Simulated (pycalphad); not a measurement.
CALPHAD calculation (pycalphad, COST 507 light-alloy database (1999)), 1 atm. The data set is of 1999 and partly superseded. Amounts are mole fractions of atoms.

Problem. Give the equilibrium state of Mg-1.449Cu-1.735Al (wt.%) at 510 K.

Solution. 
```
T = 510.00 K, P = 101325 Pa, N = 1 mol of atoms
G = -18681 J/mol, H = 5294 J/mol, S = 47.01 J/(mol K)  (SER reference)
chemical potentials (J/mol): Mg -18288, Cu -61373, Al -27873
phase             fraction      x(Mg)      x(Cu)      x(Al)
HCP_A3              0.9804     0.9914   2.39e-07     0.0086
LAVES_C36           0.0164     0.3334     0.3047     0.3619
QPHASE              0.0033     0.3750     0.1875     0.4375
```

Problem. Give the equilibrium state of Mg-1.449Cu-1.735Al (wt.%) at 530 K.

Solution. 
```
T = 530.00 K, P = 101325 Pa, N = 1 mol of atoms
G = -19633 J/mol, H = 5862 J/mol, S = 48.10 J/(mol K)  (SER reference)
chemical potentials (J/mol): Mg -19237, Cu -61843, Al -29174
phase             fraction      x(Mg)      x(Cu)      x(Al)
HCP_A3              0.9818     0.9906   4.79e-07     0.0094
LAVES_C36           0.0182     0.3334     0.3077     0.3589
```

Database names, with the compositions (at.%) that they take in these runs: LAVES_C36: Al 33-36 Cu 30-34 Mg 33; QPHASE: Al 44 Mg 38 Cu 19. HCP_A3 is hcp.
